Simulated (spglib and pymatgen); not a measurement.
# TbGa3 structure problem

```
CELL_PARAMETERS angstrom
      4.25508     0.00000     0.00000
      0.00000     4.25508     0.00000
      0.00000     0.00000     4.25508
ATOMIC_POSITIONS crystal
  Tb 0.00000 0.00000 0.00000
  Ga 0.00000 0.50000 0.50000
  Ga 0.50000 0.00000 0.50000
  Ga 0.50000 0.50000 0.00000
```

Q: Give it as an XYZ file.

A: 
```xyz
4
Lattice="4.2551 0.0000 0.0000 0.0000 4.2551 0.0000 0.0000 0.0000 4.2551" Properties=species:S:1:pos:R:3 pbc="T T T"
Tb     0.0000     0.0000     0.0000
Ga     0.0000     2.1275     2.1275
Ga     2.1275     0.0000     2.1275
Ga     2.1275     2.1275     0.0000
```

Structure: Materials Project mp-11418, relaxed with DFT. Worked out with spglib and pymatgen to 0.01 Å.
